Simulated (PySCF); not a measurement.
Gas-phase reaction: SiH₄ + HCl ⇌ SiH₂Cl + 3 H

Energies from PySCF (xtb for GFN2), thermal terms from the rigid-rotor harmonic-oscillator model, ideal gas at 1 bar. † marks an energy on the PBE0/def2-TZVP geometry and frequencies; other levels use their own. MP2 and CCSD(T) freeze the core. 6-31G* has spherical d functions here. Open shells (unrestricted): SiH₂Cl (multiplicity 2), H (multiplicity 2); the rest are closed-shell singlets. GFN2 has no spin-polarisation term. B3LYP is the form with VWN-RPA correlation. SiH₂Cl: computed as isolated molecules; such fragments, hydroxides, amides, oligomers or adducts are transient or little studied in the gas. MP2 isn't extrapolated to the basis-set limit; its ΔH°(298 K) is 683.0 kJ in def2-SVP and 702.9 kJ in def2-TZVPP. CCSD(T) isn't extrapolated to the basis-set limit; its ΔH°(298 K) is 723.7 kJ in def2-SVP and 742.6 kJ in def2-TZVPP. The harmonic model lacks anharmonicity and excited electronic states, which grow with temperature; levels with a mode under 35 cm⁻¹ are left out.

```tsv
level	ΔE electronic, kJ	ΔH°(298 K), kJ	ΔS°(298 K), J/K	ΔG°(800 K), kJ
B3LYP/6-31G*	781	735	215	553
B3LYP/def2-TZVP†	787	742	215	560
CCSD(T)/def2-SVP†	769	724	215	542
CCSD(T)/def2-TZVPP†	788	743	215	561
GFN2-xTB	928	887	216	705
HF/6-31G*	596	547	215	365
MP2/def2-TZVPP†	748	703	215	521
PBE0/def2-SVP†	749	704	215	522
r2SCAN/def2-TZVP†	755	710	215	528
ωB97M-V/def2-TZVP†	784	738	215	557
```
ΔH° is lowest at HF/6-31G* and highest at GFN2-xTB. No reference value is set beside these.
